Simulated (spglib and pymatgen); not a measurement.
Y3Ru in Pnma

Space group Pnma (No. 62); a = 7.329 Å, b = 9.209 Å, c = 6.377 Å, α = β = γ = 90.00°

```
atom  site  symmetry       x       y       z
----  ----  --------  ------  ------  ------
Y       4c       .m.  0.0449  0.2500  0.6321
Y       8d         1  0.1746  0.0655  0.1707
Ru      4c       .m.  0.3852  0.2500  0.4671
```

Q: Expand the sites to the full conventional cell.

A: 16 atoms, in fractional coordinates:

```csv
atom,x,y,z
Y,0.0449,0.2500,0.6321
Y,0.4551,0.7500,0.1321
Y,0.5449,0.2500,0.8679
Y,0.9551,0.7500,0.3679
Y,0.1746,0.0655,0.1707
Y,0.1746,0.4345,0.1707
Y,0.3254,0.5655,0.6707
Y,0.3254,0.9345,0.6707
Y,0.6746,0.0655,0.3293
Y,0.6746,0.4345,0.3293
Y,0.8254,0.5655,0.8293
Y,0.8254,0.9345,0.8293
Ru,0.1148,0.7500,0.9671
Ru,0.3852,0.2500,0.4671
Ru,0.6148,0.7500,0.5329
Ru,0.8852,0.2500,0.0329
```

The structure is the DFT-relaxed one (GGA, GGA+U or r2SCAN) of Materials Project entry mp-1207781. Worked out with spglib and pymatgen to 0.01 Å.
